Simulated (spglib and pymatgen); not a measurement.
Space group R-3, hexagonal axes (No. 148); a = 5.0899 Å, b = 5.0899 Å, c = 14.1680 Å, α = 90.00°, β = 90.00°, γ = 120.00°

```
atom  site  symmetry       x       y       z
----  ----  --------  ------  ------  ------
Zn      3b       -3.  0.0000  0.0000  0.5000
W       3a       -3.  0.0000  0.0000  0.0000
F      18f         1  0.0309  0.3259  0.0837
```

Task: List all atoms of the conventional cell.

Result: 24 atoms, in fractional coordinates:

```tsv
atom	x	y	z
Zn	0.0000	0.0000	0.5000
Zn	0.3333	0.6667	0.1667
Zn	0.6667	0.3333	0.8333
W	0.0000	0.0000	0.0000
W	0.3333	0.6667	0.6667
W	0.6667	0.3333	0.3333
F	0.0074	0.3717	0.7504
F	0.0309	0.3259	0.0837
F	0.0383	0.6976	0.5830
F	0.2950	0.9691	0.0837
F	0.3024	0.3408	0.5830
F	0.3259	0.2950	0.9163
F	0.3408	0.0383	0.4170
F	0.3642	0.9926	0.7504
F	0.3717	0.3642	0.2496
F	0.6283	0.6358	0.7504
F	0.6358	0.0074	0.2496
F	0.6592	0.9617	0.5830
F	0.6741	0.7050	0.0837
F	0.6976	0.6592	0.4170
F	0.7050	0.0309	0.9163
F	0.9617	0.3024	0.4170
F	0.9691	0.6741	0.9163
F	0.9926	0.6283	0.2496
```

Structure: Materials Project mp-1400616, relaxed with DFT. (spglib and pymatgen; tolerance 0.01 Å.)
